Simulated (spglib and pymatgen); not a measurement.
Film: K2RbYV2O8, P-3m1 (No. 164), a = b = 6.0414 Å, c = 7.8546 Å, α = β = 90.00°, γ = 120.00°.

Substrate: MgO, Fm-3m (No. 225), a = b = c = 4.1940 Å, α = β = γ = 90.00°; face (111).

Task: Find a small coincidence cell for low-index faces of K2RbYV2O8 on MgO (111), and its misfit.

Result: This is not unique; one that fits is lattice matching after Zur and McGill, cells up to 250 Å², about 3 % in length and 1 % in angle, strain as put on the film; geometry alone, chemistry at the interface ignored.

```tsv
film face	film meshes	substrate meshes	area (Å²)	side 1 (Å)	side 2 (Å)	angle (°)	strain 1 (%)	strain 2 (%)
(001)	1	4	30.5	5.93	5.93	60.0	-1.8	-1.8
(100)	2	12	91.4	5.93	15.41	90.0	-1.8	-1.9
(110)	2	21	159.9	12.93	12.93	73.2	-1.2	-1.2
(012)	2	20	152.3	5.93	25.68	90.0	-1.8	-1.9
```

MgO: Coordinates from mp-1265 of the Materials Project (computed, not measured).

Coordinates from mp-1211701 of the Materials Project (computed, not measured). (spglib and pymatgen; tolerance 0.01 Å.)
